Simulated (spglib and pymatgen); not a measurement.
Space group Pnma (No. 62); a = 6.9741 Å, b = 4.3443 Å, c = 7.5513 Å, α = 90.00°, β = 90.00°, γ = 90.00°

```
atom  site  symmetry       x       y       z
----  ----  --------  ------  ------  ------
Ho      4c       .m.  0.4974  0.2500  0.2954
Ge      4c       .m.  0.1905  0.7500  0.4115
Pt      4c       .m.  0.2052  0.2500  0.5835
```

In the conventional cell, repeated periodically, the Ge atom at (0.1905, 0.7500, 0.4115) of the first cell is removed; no atom relaxes.

Task: Give the symmetry of the changed crystal and its independent sites.

Result: Monoclinic, point group m (order 2, from 8), Pearson symbol mP11. (No energy is implied.) Sites in one of the equivalent settings:

Space group Pm (No. 6); a = 6.974 Å, b = 4.344 Å, c = 7.551 Å, α = β = γ = 90.00°

```tsv
atom	site	symmetry	x	y	z
Ho	1a	m	0.4974	0.0000	0.2954
Ho	1b	m	0.5026	0.5000	0.7046
Ho	1b	m	0.0026	0.5000	0.7954
Ho	1a	m	0.9974	0.0000	0.2046
Ge	1a	m	0.8095	0.0000	0.5885
Ge	1b	m	0.6905	0.5000	0.0885
Ge	1a	m	0.3095	0.0000	0.9114
Pt	1a	m	0.2052	0.0000	0.5835
Pt	1b	m	0.7948	0.5000	0.4165
Pt	1b	m	0.2948	0.5000	0.0835
Pt	1a	m	0.7052	0.0000	0.9165
```

The structure is the DFT-relaxed one (GGA, GGA+U or r2SCAN) of Materials Project entry mp-1103105. Analysis: spglib and pymatgen, 0.01 Å.
